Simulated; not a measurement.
System: Li4, lowest singlet found (which spin is the ground state isn't settled by this scan): linear chain of 4 equally spaced Li atoms, symmetric stretch. Scanned: Li-Li spacing.

Levels of theory: UKS-PBE0/cc-pVTZ = unrestricted PBE0/cc-pVTZ; MP2/cc-pVTZ = MP2 on UHF/cc-pVTZ, frozen core; UHF/cc-pVTZ; FCI/cc-pVTZ = full CI/cc-pVTZ, frozen core.

Energies relative to the lowest point of each profile, in kJ/mol:

```tsv
r / Å	UKS-PBE0/cc-pVTZ	MP2/cc-pVTZ	UHF/cc-pVTZ
2.03	193.4	199.7	219.6
2.26	87.6	92.3	123.5
2.49	30.2	36.5	60.2
2.90	0.0	0.0	6.1
3.33	17.2	8.3	2.7
3.62	40.1	24.5	13.8
4.35	101.2	62.5	38.7
5.51	155.6	90.7	50.5
6.38	166.6	96.1	52.3
7.25	169.0	97.7	52.7
8.41	169.4	98.4	52.8
9.86	169.5	98.6	52.8
```

Predict the corresponding FCI/cc-pVTZ column.

2.03: 184.8; 2.26: 82.3; 2.49: 27.3; 2.90: 0.0; 3.33: 20.7; 3.62: 46.3; 4.35: 114.3; 5.51: 175.3; 6.38: 189.1; 7.25: 193.4; 8.41: 195.1; 9.86: 195.7 (kJ/mol).

The unrestricted determinant behind UKS-PBE0/cc-pVTZ, MP2/cc-pVTZ, UHF/cc-pVTZ is spin-contaminated on part of the scan (<S²> up to 2.0, against 0.00 for the pure state).
